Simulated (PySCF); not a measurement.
Gas-phase reaction: CH₃SH + C₃H₄ (propyne) → H₂S + C₄H₆ (butadiene)

Method: PySCF energies plus ideal-gas RRHO corrections (1 bar). † marks an energy on the PBE0/def2-TZVP geometry and frequencies; other levels use their own. MP2 freezes the core. 6-31G* has spherical d functions here. All species are closed-shell singlets. B3LYP is the form with VWN-RPA correlation. MP2 isn't extrapolated to the basis-set limit; its ΔH°(298 K) is -70.2 kJ in def2-SVP and -61.3 kJ in def2-TZVPP. The harmonic model lacks anharmonicity and excited electronic states, which grow with temperature; levels with a mode under 35 cm⁻¹ are left out. Internal rotation in CH₃SH, C₄H₆ (butadiene) is treated as a harmonic vibration of one conformer, which makes the entropy rough.

```csv
level,"ΔE electronic, kJ","ΔH°(298 K), kJ","ΔS°(298 K), J/K","ΔG°(1400 K), kJ"
B3LYP/6-31G*,-68,-72,-19,-45
B3LYP/def2-TZVP†,-72,-76,-18,-51
MP2/def2-TZVPP†,-58,-61,-18,-37
PBE0/def2-TZVP,-70,-74,-18,-49
ωB97X-V/def2-TZVP†,-64,-68,-18,-43
```
ΔH° is lowest at B3LYP/def2-TZVP† and highest at MP2/def2-TZVPP†. No reference value is set beside these.
